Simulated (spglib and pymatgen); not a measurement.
## Tm₅(Ge₅Os₂)₂: a form to analyse

```cif
data_Ge20Os8Tm10
_chemical_formula_sum 'Tm10 Ge20 Os8'
_space_group_name_H-M_alt 'P4/mbm'
_space_group_IT_number 127
_space_group_name_Hall '-P 4 2ab'
_cell_length_a 13.10213
_cell_length_b 13.10213
_cell_length_c 4.23489
_cell_angle_alpha 90.000
_cell_angle_beta 90.000
_cell_angle_gamma 90.000
loop_
_atom_site_label
_atom_site_type_symbol
_atom_site_symmetry_multiplicity
_atom_site_Wyckoff_symbol
_atom_site_fract_x
_atom_site_fract_y
_atom_site_fract_z
_atom_site_occupancy
Tm1 Tm 2 a 0.00000 0.00000 0.00000 1
Tm2 Tm 4 h 0.17136 0.32864 0.50000 1
Tm3 Tm 4 h 0.38356 0.11644 0.50000 1
Ge1 Ge 4 g 0.06692 0.43308 0.00000 1
Ge2 Ge 8 i 0.19814 0.16405 0.00000 1
Ge3 Ge 8 j 0.00826 0.15547 0.50000 1
Os1 Os 8 i 0.01807 0.24848 0.00000 1
```

Task: Compute the powder pattern for Ag Kα radiation (λ = 0.560885 Å).

Result: Simulated powder pattern, Ag Kα, λ = 0.560885 Å (kinematic, ideal powder, no thermal factors, no anomalous dispersion; the 30 strongest lines at most, above 1 %, up to 2θ = 30°):

```json
[
 {"2θ (°)": "6.94", "d (Å)": "4.632", "I/Imax (%)": "19", "hkl": "(220)"},
 {"2θ (°)": "7.76", "d (Å)": "4.143", "I/Imax (%)": "12", "hkl": "(310)"},
 {"2θ (°)": "10.30", "d (Å)": "3.126", "I/Imax (%)": "14", "hkl": "(221)"},
 {"2θ (°)": "10.87", "d (Å)": "2.962", "I/Imax (%)": "9.9", "hkl": "(311)"},
 {"2θ (°)": "11.67", "d (Å)": "2.758", "I/Imax (%)": "26", "hkl": "(321)"},
 {"2θ (°)": "12.43", "d (Å)": "2.591", "I/Imax (%)": "100", "hkl": "(401)"},
 {"2θ (°)": "12.53", "d (Å)": "2.570", "I/Imax (%)": "21", "hkl": "(510)"},
 {"2θ (°)": "12.67", "d (Å)": "2.542", "I/Imax (%)": "32", "hkl": "(411)"},
 {"2θ (°)": "12.91", "d (Å)": "2.495", "I/Imax (%)": "74", "hkl": "(331)"},
 {"2θ (°)": "13.37", "d (Å)": "2.409", "I/Imax (%)": "14", "hkl": "(421)"},
 {"2θ (°)": "13.91", "d (Å)": "2.316", "I/Imax (%)": "23", "hkl": "(440)"},
 {"2θ (°)": "14.96", "d (Å)": "2.154", "I/Imax (%)": "20", "hkl": "(610)"},
 {"2θ (°)": "15.22", "d (Å)": "2.117", "I/Imax (%)": "52", "hkl": "(002)"},
 {"2θ (°)": "15.56", "d (Å)": "2.072", "I/Imax (%)": "25", "hkl": "(620)"},
 {"2θ (°)": "15.75", "d (Å)": "2.046", "I/Imax (%)": "17", "hkl": "(540)"},
 {"2θ (°)": "15.87", "d (Å)": "2.032", "I/Imax (%)": "14", "hkl": "(441)"},
 {"2θ (°)": "17.34", "d (Å)": "1.861", "I/Imax (%)": "19", "hkl": "(621)"},
 {"2θ (°)": "19.02", "d (Å)": "1.698", "I/Imax (%)": "9.9", "hkl": "(551)+(711)"},
 {"2θ (°)": "19.50", "d (Å)": "1.656", "I/Imax (%)": "15", "hkl": "(721)"},
 {"2θ (°)": "19.76", "d (Å)": "1.634", "I/Imax (%)": "12", "hkl": "(512)"},
 {"2θ (°)": "20.68", "d (Å)": "1.563", "I/Imax (%)": "16", "hkl": "(442)"},
 {"2θ (°)": "21.41", "d (Å)": "1.510", "I/Imax (%)": "15", "hkl": "(612)"},
 {"2θ (°)": "21.83", "d (Å)": "1.481", "I/Imax (%)": "19", "hkl": "(622)"},
 {"2θ (°)": "21.97", "d (Å)": "1.471", "I/Imax (%)": "13", "hkl": "(542)"},
 {"2θ (°)": "23.38", "d (Å)": "1.384", "I/Imax (%)": "28", "hkl": "(841)"},
 {"2θ (°)": "24.54", "d (Å)": "1.320", "I/Imax (%)": "10", "hkl": "(851)"},
 {"2θ (°)": "24.67", "d (Å)": "1.313", "I/Imax (%)": "9.4", "hkl": "(931)"},
 {"2θ (°)": "24.99", "d (Å)": "1.296", "I/Imax (%)": "15", "hkl": "(403)"},
 {"2θ (°)": "25.23", "d (Å)": "1.284", "I/Imax (%)": "11", "hkl": "(333)"},
 {"2θ (°)": "26.01", "d (Å)": "1.246", "I/Imax (%)": "11", "hkl": "(10 1 1)"}
]
```

Structure: Materials Project mp-1198939, relaxed with DFT. Worked out with spglib and pymatgen to 0.01 Å.
